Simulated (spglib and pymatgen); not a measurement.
CsPrS2 in P6₃/mmc

```cif
data_Cs2Pr2S4
_chemical_formula_sum 'Cs2 Pr2 S4'
_space_group_name_H-M_alt 'P63/mmc'
_space_group_IT_number 194
_space_group_name_Hall '-P 6c 2c'
_cell_length_a 4.26357
_cell_length_b 4.26357
_cell_length_c 16.22379
_cell_angle_alpha 90.000
_cell_angle_beta 90.000
_cell_angle_gamma 120.000
loop_
_atom_site_label
_atom_site_type_symbol
_atom_site_symmetry_multiplicity
_atom_site_Wyckoff_symbol
_atom_site_fract_x
_atom_site_fract_y
_atom_site_fract_z
_atom_site_occupancy
Cs1 Cs 2 c 0.33333 0.66667 0.25000 1
Pr1 Pr 2 a 0.00000 0.00000 0.00000 1
S1 S 4 f 0.66667 0.33333 0.09430 1
```

Task: What layers does a cut along (101) meet, and what is the surface unit cell?

Result: Surface mesh 4.264 Å × 16.775 Å, angle 97.3°, area 70.94 Å². The stacking repeats (up to a lateral shift) every 3.600 Å. Layers (atoms within 0.1 Å grouped), per mesh:

| layer | height (Å) | atoms | gap to next (Å) |
|---|---|---|---|
| 1 | 0.00 | S | 0.60 |
| 2 | 0.60 | S | 0.26 |
| 3 | 0.86 | Pr | 0.26 |
| 4 | 1.12 | S | 0.60 |
| 5 | 1.72 | S | 0.64 |
| 6 | 2.36 | Cs | 0.30 |
| 7 | 2.66 | Pr | 0.30 |
| 8 | 2.96 | Cs | 0.64 |

Structure: Materials Project mp-9037, relaxed with DFT. By spglib and pymatgen, symprec 0.01 Å.
